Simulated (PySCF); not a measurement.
C3H3BrF2, SMILES F/C(=C(/F)Br)C. Coordinates come from a PBE-D3(BJ)/def2-SVP optimisation.

Computed with PySCF with PBE-D3(BJ)/def2-SVP.

Harmonic wavenumbers (cm⁻¹): 134, 163, 168, 305, 336, 348, 473, 507, 610, 904, 1002, 1003, 1187, 1268, 1353, 1392, 1398, 1727, 2970, 3042, 3107. Rotational constants (GHz): 4.078, 1.438, 1.070; symmetry number 1.

### Question
Work out the zero-point energy and the ideal-gas rigid-rotor harmonic-oscillator thermochemistry at 298.15 K and 1 atm.

### Answer
ZPE = ½ Σ hcν = ½ × 23395 cm⁻¹ = 139.93 kJ/mol. H − E(el) = 159.99 kJ/mol. Entropy in J/(mol K): translation 171.80, rotation 118.53, vibration 58.26, total 348.59. G − E(el) = 56.06 kJ/mol. Cp = 100.57 J/(mol K). Modes under 150 cm⁻¹ make the vibrational entropy uncertain.
